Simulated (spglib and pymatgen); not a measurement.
# MnSiIr: a form to analyse

```cif
data_Ir4Mn4Si4
_chemical_formula_sum 'Mn4 Si4 Ir4'
_space_group_name_H-M_alt 'Pnma'
_space_group_IT_number 62
_space_group_name_Hall '-P 2ac 2n'
_cell_length_a 6.19520
_cell_length_b 3.86646
_cell_length_c 7.16275
_cell_angle_alpha 90.000
_cell_angle_beta 90.000
_cell_angle_gamma 90.000
loop_
_atom_site_label
_atom_site_type_symbol
_atom_site_symmetry_multiplicity
_atom_site_Wyckoff_symbol
_atom_site_fract_x
_atom_site_fract_y
_atom_site_fract_z
_atom_site_occupancy
Mn1 Mn 4 c 0.02626 0.25000 0.17880 1
Si1 Si 4 c 0.22049 0.75000 0.37366 1
Ir1 Ir 4 c 0.16343 0.25000 0.56072 1
```

Q: List the strongest reflections for neutron radiation (λ = 1.5401 Å).

A: Simulated powder pattern, neutron, λ = 1.5401 Å (kinematic, ideal powder, no thermal factors, coherent scattering alone; the 30 strongest lines at most, above 1 %, up to 2θ = 90°):

```tsv
2θ (°)	I/Imax (%)	hkl
18.92	93	(101)
24.83	52	(002)
26.16	100	(011)
28.79	60	(200)
29.93	50	(111)
37.15	22	(210)
44.55	48	(013)
45.20	40	(212)
45.67	34	(301)
46.95	20	(020)
47.02	24	(113)
48.06	16	(203)
51.05	29	(121)
53.18	25	(104)
53.83	26	(022)
53.91	33	(213)
56.01	37	(220)
56.63	70	(312)
58.67	37	(114)
67.58	36	(321)
69.45	19	(223)
72.63	14	(205)
73.62	32	(124)
74.17	17	(314)
74.76	17	(031)
82.13	16	(106)
82.24	19	(502)
82.82	26	(511)
85.53	19	(033)
85.99	16	(232)
```

The structure is the DFT-relaxed one (GGA, GGA+U or r2SCAN) of Materials Project entry mp-21851. Worked out with spglib and pymatgen to 0.01 Å.
